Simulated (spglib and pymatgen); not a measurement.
## Yb$_{2}$Ge$_{4}$Ru$_{3}$: one structure

Space group C2/c (No. 15); a = 20.155 Å, b = 5.554 Å, c = 14.071 Å, α = γ = 90.00°, β = 128.50°

```
atom  site  symmetry       x       y       z
----  ----  --------  ------  ------  ------
Yb      8f         1  0.0685  0.3676  0.1420
Yb      8f         1  0.3386  0.3781  0.1462
Ge      8f         1  0.1092  0.1471  0.5996
Ge      8f         1  0.2637  0.1261  0.6012
Ge      4e         2  0.0000  0.6196  0.2500
Ge      8f         1  0.1695  0.2642  0.0654
Ge      4e         2  0.0000  0.1306  0.2500
Ru      8f         1  0.4813  0.3801  0.0883
Ru      8f         1  0.2591  0.1075  0.2762
Ru      8f         1  0.1252  0.3682  0.4383
```

Primitive lattice vectors (Å):
```
10.0773  -2.7770   0.0000
10.0773   2.7770   0.0000
-8.7598   0.0000  11.0121
```

**Question.** Compute the reciprocal basis b1, b2, b3 (a_i·b_j = 2π δ_ij).

**Answer.** rows in 1/Å:
```
 0.3117  -1.1313   0.2480
 0.3117   1.1313   0.2480
 0.0000   0.0000   0.5706
```

Zone volume 0.4024 Å⁻³.

**Question.** How many irreducible k-points remain of a Γ-centred 6×6×3 mesh, with time reversal?

**Answer.** 34 of 108.

The structure is the DFT-relaxed one (GGA, GGA+U or r2SCAN) of Materials Project entry mp-642651. Analysis: spglib and pymatgen, 0.01 Å.
